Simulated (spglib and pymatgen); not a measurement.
**Tm₃(CuSn)₄: one structure**

Tm3(CuSn)4: monoclinic, a = 15.9825 Å, b = 4.3891 Å, c = 6.8900 Å, α = 90.00°, β = 114.74°, γ = 90.00°.

### Question
Give the spacings of the planes (2 -1 2) and (2 1 -1) and the angle between them.

### Answer
d(2 -1 2) = 2.183 Å, d(2 1 -1) = 3.580 Å, angle between normals 125.8°; both lie in the zone [-1 6 4].

### Question
Give the spacings of the planes (322) and (323) and the angle between them.

### Answer
d(322) = 1.566 Å, d(323) = 1.333 Å, angle between normals 9.5°; both lie in the zone [2 -3 0].

### Question
Compute d for (-1 3 0) and (-2 2 3) and their interplanar angle.

### Answer
d(-1 3 0) = 1.456 Å, d(-2 2 3) = 1.579 Å, angle between normals 45.1°; both lie in the zone [934].

Coordinates from mp-1095591 of the Materials Project (computed, not measured). (spglib and pymatgen; tolerance 0.01 Å.)
